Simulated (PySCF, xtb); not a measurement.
Cl2GeH, SMILES [Cl][GeH][Cl] (connectivity only; charge and spin as stated), charge +1, multiplicity 1.

Harmonic wavenumbers (cm⁻¹) from GFN2-xTB run with xtb 6.7.1 at its own minimum, in rising order: 134, 397, 411, 444, 562, 1680.

### Question
What does ωB97X-D3(BJ)/def2-TZVP (PySCF 2.14.0) give at its own minimum? (The exact figures need the calculation; the answer reports its results.)

### Answer
159, 480, 503, 561, 699, 2276. Paired by order, the mean absolute difference is 175 cm⁻¹ and the zero-point energies are 5.2 and 6.7 kcal/mol.
